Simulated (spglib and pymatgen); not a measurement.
Space group C2/m (No. 12); a = 10.387 Å, b = 3.300 Å, c = 5.392 Å, α = 90.00°, β = 106.33°, γ = 90.00°

| atom | site | symmetry | x | y | z |
|---|---|---|---|---|---|
| Lu | 4i | m | 0.1081 | 0.5000 | 0.3150 |
| Cr | 4i | m | 0.3454 | 0.5000 | 0.1183 |
| C | 4i | m | 0.2820 | 0.0000 | 0.2362 |
| C | 2a | 2/m | 0.0000 | 0.0000 | 0.0000 |

Compute the powder pattern for Cu Kα radiation (λ = 1.54184 Å).

Simulated powder pattern, Cu Kα, λ = 1.54184 Å (kinematic, ideal powder, no thermal factors, no anomalous dispersion; the 30 strongest lines at most, above 1 %, up to 2θ = 90°):

| 2θ (°) | d (Å) | I/Imax (%) | hkl |
|---|---|---|---|
| 20.99 | 4.233 | 36 | (-2 0 1) |
| 28.13 | 3.172 | 42 | (201) |
| 28.49 | 3.133 | 42 | (110) |
| 34.27 | 2.617 | 45 | (-2 0 2) |
| 34.67 | 2.587 | 18 | (002) |
| 34.76 | 2.581 | 100 | (111) |
| 35.31 | 2.542 | 23 | (-4 0 1) |
| 36.04 | 2.492 | 39 | (400) |
| 38.95 | 2.312 | 90 | (-3 1 1) |
| 43.35 | 2.087 | 27 | (-1 1 2) |
| 43.72 | 2.071 | 17 | (202) |
| 45.58 | 1.990 | 11 | (311) |
| 53.10 | 1.725 | 7.0 | (003) |
| 53.72 | 1.706 | 22 | (510) |
| 55.71 | 1.650 | 18 | (020) |
| 56.82 | 1.620 | 13 | (-6 0 2) |
| 58.14 | 1.587 | 15 | (312) |
| 58.79 | 1.571 | 11 | (-1 1 3) |
| 59.98 | 1.542 | 13 | (-3 1 3) |
| 61.14 | 1.516 | 9.1 | (511) |
| 63.43 | 1.466 | 8.8 | (601) |
| 63.56 | 1.464 | 9.7 | (221) |
| 63.86 | 1.458 | 8.5 | (113) |
| 67.06 | 1.396 | 13 | (-2 2 2) |
| 67.26 | 1.392 | 12 | (-5 1 3) |
| 68.16 | 1.376 | 12 | (420) |
| 69.45 | 1.353 | 11 | (-7 1 1) |
| 73.37 | 1.290 | 6.7 | (222) |
| 83.65 | 1.156 | 8.6 | (-6 2 2) |
| 89.39 | 1.096 | 7.1 | (621) |

The structure is the DFT-relaxed one (GGA, GGA+U or r2SCAN) of Materials Project entry mp-1025175. By spglib and pymatgen, symprec 0.01 Å.
